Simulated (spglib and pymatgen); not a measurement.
**Ag₂SnHgSe₄: a form to analyse**

This cell was written in a non-standard basis with a shifted origin.

```xyz
16
Lattice="2.9021 -7.5949 7.7273 1.1126 1.6888 -8.3842 6.2002 4.0328 1.6351" Properties=species:S:1:pos:R:3 pbc="T T T"
Ag     6.1290    -3.9930     4.5217
Ag     2.5153    -1.6022     0.0878
Ag     3.0653    -0.7673    -4.0570
Ag     6.6790    -3.1581     0.3769
Hg     5.5446    -0.0054     3.0544
Hg     8.8594    -2.5906     7.4096
Se     1.6702     1.4925    -3.8703
Se     5.0914     3.9275    -5.0855
Se     2.2119     2.3147    -7.9521
Se     5.1178    -1.0064     0.5198
Se     8.4622     1.3787    -0.7156
Se     4.4411     2.8709    -0.9486
Se     1.9421    -3.4957     1.8733
Se     5.6594    -0.1842    -3.5620
Sn     5.9846     0.7836    -1.1643
Sn     3.3128    -5.6955     1.6121
```

### Question
Reduce this cell to its standard setting and name the space group.

### Answer
Orthorhombic, point group mm2, Pearson symbol oP16; the primitive cell holds 16 atoms. Sites, in one of the equivalent choices of origin:

Space group Pmn2₁ (No. 31); a = 8.6247 Å, b = 7.5749 Å, c = 7.1715 Å, α = β = γ = 90.00°

| atom | site | symmetry | x | y | z |
|---|---|---|---|---|---|
| Ag | 4b | 1 | 0.2472 | 0.1744 | 0.9917 |
| Sn | 2a | m.. | 0.5000 | 0.3325 | 0.4788 |
| Hg | 2a | m.. | 0.0000 | 0.3497 | 0.4765 |
| Se | 2a | m.. | 0.0000 | 0.3452 | 0.8595 |
| Se | 2a | m.. | 0.0000 | 0.6815 | 0.3418 |
| Se | 4b | 1 | 0.2566 | 0.1610 | 0.3625 |

The structure is the DFT-relaxed one (GGA, GGA+U or r2SCAN) of Materials Project entry mp-10963. Worked out with spglib and pymatgen to 0.01 Å.
